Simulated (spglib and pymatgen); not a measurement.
```
CELL_PARAMETERS angstrom
      5.50466     0.00000     0.00000
     -2.75233     4.76718     0.00000
      0.00000     0.00000     4.82484
ATOMIC_POSITIONS crystal
  Li 0.33333 0.66667 0.94402
  Li 0.66667 0.33333 0.05598
  H  0.65383 0.77575 0.38521
  H  0.34617 0.22425 0.61479
  H  0.22425 0.87808 0.38521
  H  0.77575 0.12192 0.61479
  H  0.12192 0.34617 0.38521
  H  0.87808 0.65383 0.61479
  Pt 0.00000 0.00000 0.00000
  O  0.68793 0.68718 0.22575
  O  0.31207 0.31282 0.77425
  O  0.31282 0.00075 0.22575
  O  0.68718 0.99925 0.77425
  O  0.99925 0.31207 0.22575
  O  0.00075 0.68793 0.77425
```

Write the same structure as an XYZ file.


```xyz
15
Lattice="5.5047 0.0000 0.0000 -2.7523 4.7672 0.0000 0.0000 0.0000 4.8248" Properties=species:S:1:pos:R:3 pbc="T T T"
Li     0.0000     3.1781     4.5547
Li     2.7523     1.5891     0.2701
H      1.4640     3.6981     1.8586
H      1.2883     1.0690     2.9663
H     -1.1823     4.1860     1.8586
H      3.9347     0.5812     2.9663
H     -0.2816     1.6503     1.8586
H      3.0340     3.1169     2.9663
Pt     0.0000     0.0000     0.0000
O      1.8955     3.2759     1.0892
O      0.8569     1.4913     3.7356
O      1.7199     0.0036     1.0892
O      1.0324     4.7636     3.7356
O      4.6416     1.4877     1.0892
O     -1.8893     3.2795     3.7356
```

Structure: Materials Project mp-1104879, relaxed with DFT. Analysis: spglib and pymatgen, 0.01 Å.
